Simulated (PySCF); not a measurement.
Gas-phase reaction: 2 Si + O2 + 2 H3SiOH → 4 H2SiO

Computed with PySCF and rigid-rotor harmonic-oscillator thermochemistry at 1 bar. † marks an energy on the PBE0/def2-TZVP geometry and frequencies; other levels use their own. CCSD(T) freezes the core. 6-31G* has spherical d functions here. Open shells (unrestricted): Si (multiplicity 3), O2 (multiplicity 3); the rest are closed-shell singlets. Spin-orbit splitting is ignored; it lowers the true energy and changes the entropy of Si. H3SiOH, H2SiO: computed as isolated molecules; such fragments, hydroxides, amides, oligomers or adducts are transient or little studied in the gas. CCSD(T) isn't extrapolated to the basis-set limit. Warning, large T1 diagnostic: H2SiO (CCSD(T)/def2-TZVPP†).

| level | ΔH°(298 K), kJ |
|---|---|
| CCSD(T)/def2-TZVPP† | -691 |
| HF/6-31G* | (withheld) |
| HF/def2-TZVP† | -383 |
| r2SCAN/def2-TZVP† | (withheld) |
| ωB97X-V/def2-TZVP† | -703 |

### Question
Some entries are withheld; supply them.

### Answer

- HF/6-31G*, ΔH°(298 K), kJ: -323
- r2SCAN/def2-TZVP†, ΔH°(298 K), kJ: -705
